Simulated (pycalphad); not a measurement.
An equivalent pycalphad script:

```python
from pycalphad import Database, equilibrium, calculate, variables as v
import numpy as np
db = Database('COST507.tdb')
comps = ['CU', 'MG', 'VA']
phases = ['CUMG2', 'FCC_A1', 'HCP_A3', 'LAVES_C15', 'LIQUID']
eq = equilibrium(db, comps, phases, {v.X('MG'): 0.3025, v.T: np.arange(1600, 349, -25), v.P: 101325, v.N: 1}, output=['HM', 'SM'])
```

All values are pycalphad results on the COST 507 light-alloy database (1999) (1 atm), not direct measurements. No gas phase is included, though pure Mg would boil below 1600 K. These are 1990s assessments: newer ones move some temperatures and phases. Phase fractions are per mole of atoms. Diffusion is slow at the low end, where real alloys seldom reach equilibrium.

Results at three of the temperatures:

```
T = 1550.00 K, P = 101325 Pa, N = 1 mol of atoms
G = -104327 J/mol, H = 39853 J/mol, S = 93.02 J/(mol K)  (SER reference)
chemical potentials (J/mol): Cu -96525, Mg -122317
phase             fraction      x(Cu)      x(Mg)
LIQUID              1.0000     0.6975     0.3025
```

```
T = 1300.00 K, P = 101325 Pa, N = 1 mol of atoms
G = -81761 J/mol, H = 31798 J/mol, S = 87.35 J/(mol K)  (SER reference)
chemical potentials (J/mol): Cu -74550, Mg -98386
phase             fraction      x(Cu)      x(Mg)
LIQUID              1.0000     0.6975     0.3025
```

```
T = 600.00 K, P = 101325 Pa, N = 1 mol of atoms
G = -33279 J/mol, H = -2197 J/mol, S = 51.80 J/(mol K)  (SER reference)
chemical potentials (J/mol): Cu -23000, Mg -56979
phase             fraction      x(Cu)      x(Mg)
LAVES_C15           0.9127     0.6709     0.3291
FCC_A1              0.0873     0.9759     0.0241
```

Changes of the phase set, refined by bisection:

```
T (K)         phases above        phases below
------  ------------------  ------------------
1069.5              liquid  LAVES_C15 + liquid
998.6   LAVES_C15 + liquid     fcc + LAVES_C15
```

Database names, with the compositions (at.%) that they take in these runs: LAVES_C15: Cu 67-69 Mg 31-33. FCC_A1 is fcc.
